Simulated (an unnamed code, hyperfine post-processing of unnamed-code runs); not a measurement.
# A contact shift by hand: 7Li in LiVP2H2O8

A spin-polarised calculation (DFT, PBEsol+U, plane-wave PAW, default files (PAW set soft_2), collinear spin, scalar-relativistic; the unnamed code) with all V moments parallel (S = 1 each) puts a spin density ρ↑ − ρ↓ of 0.003425 e/Å³, counted along the moments, at one Li nucleus (2 V through links of 115° (2)). Take g = 2, spin-only moments and Θ = 0 K (a pure Curie law); γ/2π of 7Li is 16.5483 MHz/T.

**Task.** Find the contact field, the hyperfine constant and the contact shift at 298 K and 400 K, supposing that the crystal is a paramagnet with these local moments at both.

1. A spin density ρ_s carries a moment density μB ρ_s, and the contact field is B_c = (2μ₀/3) μB ρ_s. For 1 e/Å³ that is 7.769 T, so B_c = 0.02661 T.

2. With H = A S·I summed over the ions, A = γB_c/(2πS) = 16.5483 × 0.02661 / 1 = 0.440 MHz.

3. In a field B0 the paramagnet reaches only a fraction of saturation, M/M_sat = g μB (S + 1) B0 / [3 k_B (T − Θ)]. At 298 K this is 3.0054e-03 per tesla, or 1.41 % at 4.7 T.

4. The shift is that fraction of B_c over B0, so B0 drops out: δ = 0.02661 × 3.0054e-03 × 10⁶ = 80 ppm at 298 K.

5. At 400 K it scales by (298 − Θ)/(400 − Θ) = 0.745, to 60 ppm.

6. The sign says that the spin at the nucleus is parallel to the V moments, as where half-filled orbitals delocalise onto the site. Over this level and the 1 other of the session's ladder with the same moment and an open gap (any hybrids aside), the field runs from 0.0266 to 0.0292 T. Orbital and pseudocontact parts are not included.

Wall times in the study that this comes from, which may hold more runs than are used here (unnamed code, LiVP2H2O8, 28 atoms, cutoff 420 eV), all on 8 threads of Intel Xeon 6975P-C (Granite Rapids), shared host:

| run | level | k-mesh | runs | wall time |
| --- | --- | --- | --- | --- |
| relaxation of atoms and fields at the nuclei | PBEsol+U, spin-polarised | 3×3×4 | 1 | 47 s |
| SCF and fields at the nuclei | PBEsol+U, spin-polarised | 4×3×5 | 3 | 15 to 17 s each |
| SCF and fields at the nuclei | PBEsol, spin-polarised | 4×3×5 | 1 | 13 s |
| SCF and fields at the nuclei (altered settings) | PBE+U, spin-polarised | 4×3×5 | 1 | 19 s |

[Hosts, paths, dates, database ids (printed as entryN), source tags and the programs' standing remarks are cut or masked in the printed files.]
